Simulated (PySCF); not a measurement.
Gas-phase reaction: 3 F + 3 BH2 = B2H6 + BF3

Method: PySCF energies plus ideal-gas RRHO corrections (1 bar). S°(298 K) at PBE0/def2-TZVP differs from the NASA 1993 table for BH2 (+14 J/mol/K); whether the harmonic model or the table's entry is off was not settled. † marks an energy on the PBE0/def2-TZVP geometry and frequencies; other levels use their own. 6-31G* has spherical d functions here. Open shells (unrestricted): F (multiplicity 2, electronic degeneracy 6), BH2 (multiplicity 2); the rest are closed-shell singlets. Spin-orbit splitting is ignored; it lowers the true energy and changes the entropy of F. B3LYP is the form with VWN-RPA correlation. The harmonic model lacks anharmonicity and excited electronic states, which grow with temperature; levels with a mode under 35 cm⁻¹ are left out.

```tsv
level	ΔE electronic, kJ	ΔH°(298 K), kJ	ΔS°(298 K), J/K	ΔG°(1000 K), kJ
B3LYP/6-31G*	-2336	-2276	-577	-1682
PBE/def2-SVP	-2459	-2403	-575	-1812
PBE0/def2-SVP†	-2369	-2310	-576	-1716
PBE0/def2-TZVP	-2331	-2271	-576	-1678
r2SCAN/def2-TZVP†	-2336	-2277	-576	-1683
ωB97X-V/def2-TZVP†	-2349	-2289	-576	-1696
```
ΔH° is lowest at PBE/def2-SVP and highest at PBE0/def2-TZVP. No reference value is set beside these.
